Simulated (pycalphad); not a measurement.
Source of the numbers: pycalphad with the COST 507 light-alloy database (1999); pressure 1 atm. The data set is of 1999 and partly superseded. Kinetics are ignored, which matters at the lower temperatures.

Molar enthalpy of Fe-2.36Ti (at.%) in equilibrium (SER reference):

| T (K) | H (kJ/mol) | phases |
|---|---|---|
| 2150 | 86.31 | LIQUID |
| 2050 | 81.71 | LIQUID |
| 1950 | 77.11 | LIQUID |
| 1850 | 72.51 | LIQUID |
| 1800 | 70.21 | LIQUID |
| 1750 | 58.24 | BCC_A2 + LIQUID |
| 1700 | 52.63 | BCC_A2 |
| 1650 | 50.62 | BCC_A2 |
| 1550 | 46.66 | BCC_A2 |
| 1450 | 42.75 | BCC_A2 |
| 1350 | 38.87 | BCC_A2 |
| 1250 | 34.96 | BCC_A2 |
| 1150 | 30.93 | BCC_A2 |
| 1050 | 26.56 | BCC_A2 |
| 950 | 20.87 | BCC_A2 + LAVES_C14 |
| 850 | 16.09 | BCC_A2 + LAVES_C14 |
| 750 | 12.05 | BCC_A2 + LAVES_C14 |
| 650 | 8.48 | BCC_A2 + LAVES_C14 |
| 550 | 5.26 | BCC_A2 + LAVES_C14 |

Cooling from 1800 K to 1700 K, across the freezing range, releases 17.6 kJ/mol, or 316 J/g. The slope is 46 J/(mol K) in the liquid and 40 J/(mol K) just below the solidus, where it includes any heat of precipitation. Liquidus 1777 K, solidus 1730 K. Changes were sought between steps of 50 K, so a narrower field can be missed.

Database names, with the compositions (at.%) that they take in these runs: LAVES_C14: Fe 67-70 Ti 30-33. BCC_A2 is bcc.
